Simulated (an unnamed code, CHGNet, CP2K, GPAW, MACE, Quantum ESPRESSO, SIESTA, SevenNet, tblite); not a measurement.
# GPAW on Ge(100) slab, H on the bottom face, dimerised (64 atoms): settings against a plane-wave reference

How do the settings of GPAW change the result for Ge(100) slab, H on the bottom face, dimerised (64 atoms)? A plane-wave run serves as the yardstick.

Calculated with GPAW 26.7.0; the method is named at each step.

## (1) The starting structure

The cell holds 64 atoms: 48 Ge and 16 H. Its edges and angles: a = 16.003 Å, b = 8.002 Å, c = 17.956 Å, α = 90.0°, β = 90.0°, γ = 90.0°. It derives from Ge (diamond-structure). Diamond-structure Ge (a = 5.658 Å), (100) slab of 6 atomic planes, 4 x 2 surface cells, H on the broken bonds of the bottom face, 10 Å of vacuum; top atoms paired into dimers, p(2x2) buckling; displaced by a Gaussian of 0.02 Å. Then every atom was moved at random, 0.02 Å r.m.s. a Cartesian component (hydrogen 0.6 of that). Regions: slab, 48 atoms (48 Ge); hydrogen, 16 atoms (16 H). Vacuum lies along c.

The yardstick, on the same geometry:

- method: Kohn-Sham DFT, PBE, SSSP efficiency 1.3.0 pseudopotentials, plane waves (Quantum ESPRESSO 7.5); sssp-pbe-1.3.0-efficiency, cutoffs 45/360 Ry, Γ point
- r.m.s. force component: 0.6118 eV/Å
- longest force: 3.712 eV/Å
- time: 4.7 min on 4 MPI ranks of Arm Neoverse V2, shared host
- CPU time: 19 min

## (2) PBE, LCAO dzp, h 0.2 Å

Method: Kohn-Sham DFT, PBE, PAW, atomic orbitals (dzp).

run.py reads:

```python
import numpy as np
from ase.io import read
from gpaw import GPAW, FermiDirac

atoms = read("structure.xyz")
atoms.calc = GPAW(
    mode="lcao",
    basis="dzp",
    h=0.2,
    xc="PBE",
    kpts={"size": (1, 1, 1), "gamma": True},
    occupations=FermiDirac(0.05),
    maxiter=200,
    symmetry={"point_group": False},
    txt="gpaw.txt",
)
energy = atoms.get_potential_energy(force_consistent=True)
forces = atoms.get_forces()
print(f"energy {energy:.6f} eV")
print("forces (eV/A)")
for i, (a, f) in enumerate(zip(atoms, forces)):
    print(f"{i:4d} {a.symbol:2s} {f[0]:10.5f} {f[1]:10.5f} {f[2]:10.5f}")
print(f"Fermi level {atoms.calc.get_fermi_level():.4f} eV")
for k in range(len(atoms.calc.get_ibz_k_points())):
    for s in range(atoms.calc.get_number_of_spins()):
        e = atoms.calc.get_eigenvalues(kpt=k, spin=s)
        n = np.searchsorted(e, atoms.calc.get_fermi_level())
        print(f"k {k} spin {s} levels about the Fermi level:", np.round(e[max(n - 6, 0):n], 4).tolist(), "|", np.round(e[n:n + 6], 4).tolist())
```

structure.xyz reads:

```xyz
64
Lattice="16.00324 0.00000 0.00000 0.00000 8.00162 0.00000 0.00000 0.00000 17.95585" Properties=species:S:1:pos:R:3 pbc="T T T"
Ge 2.01737 2.00449 5.86564
Ge 0.03441 1.97632 7.25632
Ge 0.00016 3.99505 8.70033
Ge 2.01465 0.05273 10.09945
Ge 2.01529 2.01265 11.55603
Ge 0.01008 2.81681 12.91618
Ge 2.04393 5.98313 5.89042
Ge 0.01568 6.01298 7.28361
Ge 15.98692 7.99306 8.71828
Ge 2.06058 4.03498 10.09334
Ge 1.97832 5.99297 11.62605
Ge 0.08482 5.20169 12.26259
Ge 6.04714 2.02657 5.85002
Ge 4.00673 1.96984 7.31503
Ge 4.02353 3.98337 8.71577
Ge 6.03834 7.99578 10.13195
Ge 6.03386 1.99816 11.57075
Ge 4.01185 2.76888 12.27965
Ge 6.05499 6.00658 5.89203
Ge 4.06466 6.01970 7.27248
Ge 4.07170 7.96657 8.72744
Ge 5.98089 3.99017 10.11381
Ge 6.01130 5.95929 11.52532
Ge 3.99633 5.19289 12.90271
Ge 10.02251 1.98296 5.85684
Ge 8.02739 1.97904 7.30713
Ge 8.02466 3.96464 8.73857
Ge 10.00443 7.96457 10.09155
Ge 10.01755 1.92799 11.58332
Ge 8.02338 2.77208 12.96556
Ge 10.03083 5.98569 5.87031
Ge 8.08564 6.05883 7.29833
Ge 8.05795 7.96161 8.71900
Ge 10.05228 4.00057 10.09927
Ge 10.01131 5.93584 11.54956
Ge 8.04147 5.20089 12.23853
Ge 14.01036 1.96776 5.87084
Ge 12.02163 2.00129 7.26404
Ge 12.01779 4.06946 8.72205
Ge 13.94794 7.94481 10.15637
Ge 14.03372 1.98280 11.54274
Ge 11.99891 2.78392 12.30981
Ge 14.03836 5.95625 5.89239
Ge 12.05588 5.95809 7.34143
Ge 12.01875 0.01088 8.72205
Ge 14.01228 3.99329 10.12961
Ge 13.99947 6.01394 11.52801
Ge 12.03732 5.24370 12.95694
H 2.02825 0.74727 4.98688
H 2.01081 3.23073 5.00286
H 2.04825 7.27467 5.03033
H 2.04697 4.74000 4.97377
H 6.04954 0.78336 4.99424
H 5.98409 3.22065 4.98706
H 6.02698 7.23394 4.98670
H 6.02346 4.71543 5.02315
[... 4 atom lines left out ...]
H 14.00460 0.76279 5.00968
H 13.97819 3.24370 4.99191
H 14.00540 7.20802 5.05996
H 14.02252 4.76032 5.03967
```

Run with:

```sh
$ OMP_NUM_THREADS=1 python run.py > output.txt
```

The log of the run:

```text
energy -237.369527 eV
forces (eV/A)
   0 Ge    0.17145   -0.68537    0.71014
   1 Ge   -0.29929    0.24741    0.23282
   2 Ge    0.22276   -0.23041   -0.12820
   3 Ge    0.08707   -0.71106    0.34050
   4 Ge   -1.84077   -0.32869   -0.17860
   5 Ge    0.06540   -0.96533    0.60567
   6 Ge   -0.06408    0.32436    0.15525
   7 Ge    0.29220   -0.31346    0.04242
   8 Ge   -0.10813    0.11202    0.06565
   9 Ge   -0.57022   -0.23928   -0.38770
  10 Ge    3.38214    2.02186   -1.14757
  11 Ge   -2.86601   -1.09336    0.83742
  12 Ge   -0.28869   -0.86786    1.61784
  13 Ge    0.31679    0.11918   -0.45580
  14 Ge    0.13269    0.46317   -0.68738
  15 Ge    0.24628   -0.10193    0.20577
  16 Ge    1.55804   -0.55902   -0.00194
  17 Ge    0.25918    0.63953    0.70957
  18 Ge    0.25746   -0.30923    0.24354
  19 Ge   -0.18652   -0.60549    0.15803
  20 Ge   -0.46269    0.25109   -0.05862
  21 Ge    0.37943   -0.26313   -0.82249
  22 Ge   -1.47175    0.89466    0.21387
  23 Ge    0.22373    0.74660    0.62474
[...]
56 H     0.01939   -0.19342   -0.58498
  57 H    -0.01152   -0.28133   -0.28468
  58 H     0.04828    0.02952   -0.37502
  59 H    -0.07867   -0.34672   -0.55025
  60 H    -0.04358   -0.72463   -0.86527
  61 H    -0.01179   -0.41374   -0.14927
  62 H    -0.02981    0.29173   -0.56897
  63 H     0.03681   -0.91947   -0.95515
Fermi level 0.3431 eV
k 0 spin 0 levels about the Fermi level: [-0.0262, 0.021, 0.1762, 0.2815, 0.2983, 0.3326] | [1.1696, 1.2319, 1.259, 1.3056, 1.7349, 1.8552]
```

gpaw.txt:

```text
Input parameters:
  mode=LCAO(),
  basis={'default': 'dzp'},
  h=0.2,
  kpts=MonkhorstPack(size=(1, 1, 1), gamma=True),
  maxiter=200,
  occupations=Occupations(name='fermi-dirac', width=0.05, fixmagmom=False),
  symmetry=Symmetry(point_group=False),
  xc=XC(name='PBE')
Unit cell  # Å
| periodic |         x |        y |         z |   lengths |    angles |
|----------|-----------|----------|-----------|-----------|-----------|
|      yes | 16.003240 | 0.000000 |  0.000000 | 16.003240 | 90.000000 |
|      yes |  0.000000 | 8.001620 |  0.000000 |  8.001620 | 90.000000 |
|      yes |  0.000000 | 0.000000 | 17.955850 | 17.955850 | 90.000000 |
Number of symmetries: 1
Symmetry operations  # r_c * U_cc + t_c -> r_c
|   | kind |            matrix            |
|---|------|------------------------------|
| 0 |  E   |  1, 0, 0,  0, 1, 0,  0, 0, 1 |
BZ-sampling:
  Number of BZ points: 1
  Number of IBZ points: 1
  Monkhorst-Pack size: [1, 1, 1]
  Monkhorst-Pack shift: [0, 0, 0]
[... lines left out ...]
  Fermi-Dirac:
[... lines left out ...]
interpolation: tri-quintic # 5. degree polynomial
convergence criteria:
- Maximum [total energy] change in last 3 cyles: 0.0005 eV / valence electron
- Maximum integral of absolute [dens]ity change: 0.0001 electrons / valence electron
- Maximum integral of absolute [eigenst]ate change: 4e-08 eV^2 / valence electron
maximum number of iterations: 200
SCF iterations
|iter     |      energy | eigst |  dens |
|---------|-------------|-------|-------|
|iter:   1| -240.712794 |      c|       |
|iter:   2| -240.049352 |      c| -0.90 |
|iter:   3| -244.864065 |      c| -0.92 |
|iter:   4| -260.213105 |      c| -1.13 |
|iter:   5| -238.360490 |      c| -0.84 |
|iter:   6| -237.699741 |      c| -1.52 |
|iter:   7| -237.437734 |      c| -1.69 |
|iter:   8| -237.369421 |      c| -1.92 |
|iter:   9| -237.335183c|      c| -2.03 |
|iter:  10| -237.283883c|      c| -2.16 |
|iter:  11| -237.277396c|      c| -2.36 |
|iter:  12| -237.272350c|      c| -2.54 |
|iter:  13| -237.269900c|      c| -2.78 |
|iter:  14| -237.269974c|      c| -3.28 |
|iter:  15| -237.269972c|      c| -3.62 |
|iter:  16| -237.269949c|      c| -4.11c|
Converged in 16 steps
Energy contributions relative to reference atoms: (reference = -2740886.459516)
Energy contributions:
  Kinetic:         926.984236
  Coulomb:        -830.933781
  Zero:              0.503003
  External:          0.000000
  Xc:             -333.723829
  Entropy:          -0.199155
  Spinorbit:         0.000000
  ----------------------------
  Free energy:    -237.369527
  Extrapolated:   -237.269949
dipole moment: (-199.852268, 99.973444, -0.402648)  # |e|*Ang
Fermi level: 0.343
Eigenvalues  # (at kpt = [0.000, 0.000, 0.000])
| band index |      eig [eV] | occ [0-2] |
|------------|---------------|-----------|
|          0 |       -11.947 |     2.000 |
|        ... |               |           |
|         97 |        -0.182 |     2.000 |
|         98 |        -0.120 |     2.000 |
[...]
|        112 |         1.984 |     0.000 |
|        ... |               |           |
|        128 |         3.340 |     0.000 |
Gap: 0.837 eV
Transition (v -> c):
  (s=0, k=0, n=104, [0.00, 0.00, 0.00]) -> (s=0, k=0, n=105, [0.00, 0.00, 0.00])
No difference between direct/indirect transitions
```

Banners, paths, timers and routine set-up lines are dropped from the logs unmarked, and long logs keep their key lines alone; longer cuts are marked.

Compared with the plane-wave run:

```
r.m.s. force component                  : 0.6971 eV/Å
r.m.s. difference of force components   : 155.7 meV/Å
longest difference of force vectors     : 515.7 meV/Å
force difference over r.m.s. force      : 25.45 %
slope of forces against the reference's : 1.117
correlation of force components         : 0.9801
```

This run lies far from the reference in forces at the same functional. Basis and potentials both differ; the latter hold 208 valence electrons against the reference's 688.

Length of the force difference by element (eV/Å):

| element | atoms | mean | most |
| --- | --- | --- | --- |
| Ge | 48 | 0.17 | 0.41 |
| H | 16 | 0.41 | 0.52 |

The surroundings of Ge36, which has 3 bonded neighbours where the commonest count for Ge is 4, nearest first, numbered as they follow in the input and with coordinates relative to it.

| atom | x | y | z | distance (Å) | bonds | Fx | Fy | Fz (eV/Å) |
| --- | --- | --- | --- | --- | --- | --- | --- | --- |
| Ge36 | 0.00 | 0.00 | 0.00 | 0.00 | 3 | -0.97 | -1.18 | 0.97 |
| Ge35 | 1.97 | 0.73 | -0.69 | 2.21 | 4 | 2.45 | 1.51 | -0.32 |
| Ge23 | -2.03 | 0.76 | -0.71 | 2.28 | 4 | -1.47 | 0.89 | 0.21 |
| Ge30 | -0.02 | -2.43 | 0.73 | 2.54 | 3 | 0.06 | -0.66 | 0.48 |
| Ge34 | 2.01 | -1.20 | -2.14 | 3.17 | 4 | -0.26 | -0.74 | -0.31 |
| Ge22 | -2.06 | -1.21 | -2.12 | 3.20 | 4 | 0.38 | -0.26 | -0.82 |
| Ge27 | -0.02 | -1.24 | -3.50 | 3.71 | 4 | -0.09 | 0.34 | -0.37 |
| Ge17 | -2.01 | -3.20 | -0.67 | 3.84 | 4 | 1.56 | -0.56 | 0.00 |
| Ge29 | 1.98 | -3.27 | -0.66 | 3.88 | 4 | -1.60 | -0.09 | -0.19 |

Atoms are counted from 1 here, from 0 in the log.

Forces lie 25 % from the reference's.

## (3) PBE, plane waves 350 eV

Method: Kohn-Sham DFT, PBE, PAW, plane waves.

Changes to run.py since step 2:

```diff
@@ -2,3 +2,4 @@
 from ase.io import read
-from gpaw import GPAW, FermiDirac
+from gpaw import GPAW, FermiDirac, PW
+from ase.parallel import parprint as print
 
@@ -6,5 +7,3 @@
 atoms.calc = GPAW(
-    mode="lcao",
-    basis="dzp",
-    h=0.2,
+    mode=PW(350),
     xc="PBE",
@@ -14,2 +13,3 @@
     symmetry={"point_group": False},
+    nbands=405,
     txt="gpaw.txt",
```

structure.xyz is that of step 2.

Run with:

```sh
$ OMP_NUM_THREADS=1 mpirun -np 4 gpaw python run.py > output.txt
```

The log of the run:

```text
energy -244.903777 eV
forces (eV/A)
   0 Ge    0.17513   -0.67800    0.71172
   1 Ge   -0.29824    0.24270    0.23576
   2 Ge    0.21331   -0.20973   -0.10148
   3 Ge    0.08531   -0.67920    0.33188
   4 Ge   -1.72778   -0.21484   -0.19961
   5 Ge    0.06957   -0.83637    0.38851
   6 Ge   -0.06420    0.33522    0.16356
   7 Ge    0.28259   -0.31002    0.06321
   8 Ge   -0.09773    0.09509    0.07591
   9 Ge   -0.54885   -0.24969   -0.29813
  10 Ge    3.23152    1.83000   -1.12830
  11 Ge   -2.74477   -1.12764    0.67398
  12 Ge   -0.28571   -0.85890    1.58872
  13 Ge    0.29576    0.13083   -0.40887
  14 Ge    0.12651    0.43135   -0.61746
  15 Ge    0.21714   -0.09502    0.21283
  16 Ge    1.46147   -0.43818   -0.01393
  17 Ge    0.24185    0.69698    0.53090
  18 Ge    0.24410   -0.29952    0.24472
  19 Ge   -0.17097   -0.58643    0.17357
  20 Ge   -0.45662    0.25354   -0.03146
  21 Ge    0.35875   -0.25319   -0.71255
  22 Ge   -1.37008    0.76730    0.17403
  23 Ge    0.20595    0.61847    0.39589
[...]
56 H     0.01842   -0.07878   -0.51472
  57 H    -0.00729   -0.37948   -0.22713
  58 H     0.04893   -0.07348   -0.30663
  59 H    -0.07913   -0.23381   -0.47519
  60 H    -0.04332   -0.60518   -0.79242
  61 H    -0.00400   -0.51137   -0.08502
  62 H    -0.02445    0.17966   -0.49845
  63 H     0.04476   -0.78859   -0.88258
Fermi level 0.2892 eV
k 0 spin 0 levels about the Fermi level: [-0.0571, -0.027, 0.1649, 0.2285, 0.2459, 0.2678] | [1.119, 1.1703, 1.1972, 1.2381, 1.6127, 1.7274]
```

gpaw.txt:

```text
Input parameters:
  mode=PW(ecut=350.0),
  kpts=MonkhorstPack(size=(1, 1, 1), gamma=True),
  maxiter=200,
  nbands=405,
  occupations=Occupations(name='fermi-dirac', width=0.05, fixmagmom=False),
  symmetry=Symmetry(point_group=False),
  xc=XC(name='PBE')
Diagonalizing LCAO Hamiltonian
Converting LCAO to pw mode
      .--------------------------------------.
[... lines left out ...]
  Converge bands: occupied
[... lines left out ...]
  Fermi-Dirac:
[... lines left out ...]
convergence criteria:
- Maximum [total energy] change in last 3 cyles: 0.0005 eV / valence electron
[... lines left out ...]
Converged in 20 steps
[... lines left out ...]
  Coulomb:        -679.348723
  Zero:             -0.198139
  External:          0.000000
  Xc:             -325.891358
  Entropy:          -0.211128
  Spinorbit:         0.000000
  ----------------------------
  Free energy:    -244.903777
  Extrapolated:   -244.798213
dipole moment: (-199.796460, 99.965281, -0.337513)  # |e|*Ang
Fermi level: 0.289
Eigenvalues  # (at kpt = [0.000, 0.000, 0.000])
| band index |      eig [eV] | occ [0-2] |
|------------|---------------|-----------|
|          0 |       -11.916 |     2.000 |
|        ... |               |           |
|         97 |        -0.197 |     2.000 |
|         98 |        -0.136 |     2.000 |
[...]
|        112 |         1.907 |     0.000 |
|        ... |               |           |
|        404 |        14.404 |     0.000 |
Gap: 0.851 eV
Transition (v -> c):
  (s=0, k=0, n=104, [0.00, 0.00, 0.00]) -> (s=0, k=0, n=105, [0.00, 0.00, 0.00])
No difference between direct/indirect transitions
```

Hardware: 4 MPI ranks.

Numbers from this run, and their distance from the reference:

```yaml
r_m_s_force_component: 0.6544 eV/Å
r_m_s_difference_of_force_components: 104.5 meV/Å
longest_difference_of_force_vectors: 366.6 meV/Å
force_difference_over_r_m_s_force: 17.08 %
slope_of_forces_against_the_reference_s: 1.058
correlation_of_force_components: 0.9886
```

Against the first run (25 %), the force difference from the reference is 17 %.

The difference per atom is largest on H (0.28 eV/Å on average, against 0.082 on Ge).

## (4) PBE, LCAO sz(dzp), h 0.2 Å

Method: Kohn-Sham DFT, PBE, PAW, atomic orbitals (sz(dzp)).

Changes to run.py since step 3:

```diff
@@ -2,4 +2,3 @@
 from ase.io import read
-from gpaw import GPAW, FermiDirac, PW
-from ase.parallel import parprint as print
+from gpaw import GPAW, FermiDirac
 
@@ -7,3 +6,5 @@
 atoms.calc = GPAW(
-    mode=PW(350),
+    mode="lcao",
+    basis="sz(dzp)",
+    h=0.2,
     xc="PBE",
@@ -13,3 +14,2 @@
     symmetry={"point_group": False},
-    nbands=405,
     txt="gpaw.txt",
```

structure.xyz is that of step 3.

Run with:

```sh
$ OMP_NUM_THREADS=1 python run.py > output.txt
```

The log of the run:

```text
energy -214.365779 eV
forces (eV/A)
   0 Ge    0.23837   -0.78719    1.73673
   1 Ge   -0.36407    0.28654    0.45979
   2 Ge    0.25696   -0.22885   -0.04100
   3 Ge    0.11162   -0.89291    0.40036
   4 Ge   -2.19319   -0.59116   -0.28965
   5 Ge    0.06471   -1.23304    1.05152
   6 Ge   -0.09361    0.33872    1.08256
   7 Ge    0.34972   -0.35517    0.22673
   8 Ge   -0.19377    0.13418    0.04881
   9 Ge   -0.68117   -0.25004   -0.72664
  10 Ge    3.86698    2.59738   -1.44543
  11 Ge   -3.26795   -1.02420    1.13176
[...]
59 H    -0.02276   -1.40769   -1.23891
  60 H    -0.05270   -1.93226   -1.60726
  61 H    -0.04141    0.53500   -0.73796
  62 H    -0.06304    1.42580   -1.22968
  63 H     0.02112   -2.09615   -1.70043
Fermi level -0.3382 eV
k 0 spin 0 levels about the Fermi level: [-0.8208, -0.7487, -0.6112, -0.3932, -0.3693, -0.3592] | [0.4389, 0.5698, 0.6018, 0.6794, 1.1146, 1.1692]
```

gpaw.txt:

```text
Input parameters:
  mode=LCAO(),
  basis={'default': 'sz(dzp)'},
  h=0.2,
  kpts=MonkhorstPack(size=(1, 1, 1), gamma=True),
  maxiter=200,
  occupations=Occupations(name='fermi-dirac', width=0.05, fixmagmom=False),
  symmetry=Symmetry(point_group=False),
  xc=XC(name='PBE')
[... lines left out ...]
  Fermi-Dirac:
[... lines left out ...]
convergence criteria:
- Maximum [total energy] change in last 3 cyles: 0.0005 eV / valence electron
[... lines left out ...]
Converged in 15 steps
[... lines left out ...]
  Free energy:    -214.365779
[... lines left out ...]
Fermi level: -0.338
[... lines left out ...]
|          0 |       -13.021 |     2.000 |
|        ... |               |           |
|         97 |        -1.080 |     2.000 |
|         98 |        -1.006 |     2.000 |
[...]
|        112 |         1.295 |     0.000 |
|        ... |               |           |
|        128 |         3.011 |     0.000 |
Gap: 0.798 eV
Transition (v -> c):
  (s=0, k=0, n=104, [0.00, 0.00, 0.00]) -> (s=0, k=0, n=105, [0.00, 0.00, 0.00])
No difference between direct/indirect transitions
```

Hardware: 1 thread.

Numbers from this run, and their distance from the reference:

| Property | Result |
| --- | --- |
| r.m.s. force component | 1.003 eV/Å |
| r.m.s. difference of force components | 600.7 meV/Å |
| longest difference of force vectors | 1909 meV/Å |
| force difference over r.m.s. force | 98.2 % |
| slope of forces against the reference's | 1.362 |
| correlation of force components | 0.8307 |

This is a coarse setting, run to see what it loses.

Against the first run (25 %), the force difference from the reference is 98 %, with 208 basis functions against 704: the smaller basis costs accuracy.

The difference per atom is largest on H (1.6 eV/Å on average, against 0.60 on Ge).

[end of part 1 of 2]

[Also dropped from logs without a mark: logging warnings of Python, and SIESTA's first energy breakdown and zero terms.]

[Logs are printed without paths, hosts, clocks, repeated set-up lines and the standing remarks that a program may print on its own settings, such as how far it seeks lower states.]

[Hosts, paths, dates, database ids (printed as entryN), source tags and the programs' standing remarks are cut or masked in the printed files.]
